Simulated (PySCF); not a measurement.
B3LYP has the VWN-RPA correlation part, as in Gaussian. Delta-SCF ions had no search for a lower state. Excitations are Tamm–Dancoff values on a coarser integration grid. The basis has no diffuse functions, so Rydberg states are missing or too high.

C3H6F2, SMILES `CCC(F)F` (C–C–C–F torsion 179°) (charge 0, multiplicity 1)

Level of theory: B3LYP-D3(BJ)/def2-TZVP (PySCF).

| Item | Result |
|---|---|
| HOMO | -9.23 eV |
| dipole moment | 2.33 D |
| LUMO | 0.88 eV |
| HOMO–LUMO gap | 10.10 eV |
| S1 excitation (TDA) | 9.16 eV |
| S1 oscillator strength | 0.009 |
| brightest of the four lowest singlets (TDA) | 9.81 eV |
| T1 excitation (TDA) | 8.87 eV |
| S1–T1 gap (TDA) | 0.29 eV |
| vertical ionisation energy (Delta-SCF) | 11.78 eV |
| total energy | -8647.10 eV |
| cost | roughly 2.4 core-minutes |

```xyz
11

C     -1.3125    -0.0741     0.0899
C      0.0293     0.4476    -0.4163
C      1.1998    -0.2116     0.2655
F      2.3781     0.3107    -0.2005
F      1.2235    -1.5557    -0.0114
H     -1.4120    -1.1437    -0.0948
H     -2.1340     0.4346    -0.4144
H     -1.4260     0.0957     1.1630
H      0.1382     0.2784    -1.4902
H      0.1167     1.5228    -0.2444
H      1.1988    -0.1047     1.3537
```
Charge 0, spin multiplicity 1.
